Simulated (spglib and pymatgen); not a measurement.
## Ca2Co3O8 structure problem

```
CELL_PARAMETERS angstrom
      5.45626    -2.86040     0.00000
      5.45626     2.86040     0.00000
     -1.62105     0.00000     4.61722
ATOMIC_POSITIONS crystal
  Ca 0.72737 0.72737 0.67353
  Ca 0.27263 0.27263 0.32647
  Co 0.00000 0.00000 0.50000
  Co 0.25698 0.74302 0.00000
  Co 0.74302 0.25698 0.00000
  O  0.39992 0.39992 0.03851
  O  0.60008 0.60008 0.96149
  O  0.90453 0.90453 0.09704
  O  0.09547 0.09547 0.90296
  O  0.87495 0.32011 0.39090
  O  0.12505 0.67989 0.60910
  O  0.67989 0.12505 0.60910
  O  0.32011 0.87495 0.39090
```

Q: Compute the reciprocal basis b1, b2, b3 (a_i·b_j = 2π δ_ij).

A: rows in 1/Å:
```
 0.5758  -1.0983   0.2021
 0.5758   1.0983   0.2021
 0.0000   0.0000   1.3608
```

Zone volume 1.721 Å⁻³.

Q: How many irreducible k-points remain of a Γ-centred 10×10×10 mesh, with time reversal?

A: 282 of 1000.

Coordinates from mp-1408395 of the Materials Project (computed, not measured). By spglib and pymatgen, symprec 0.01 Å.
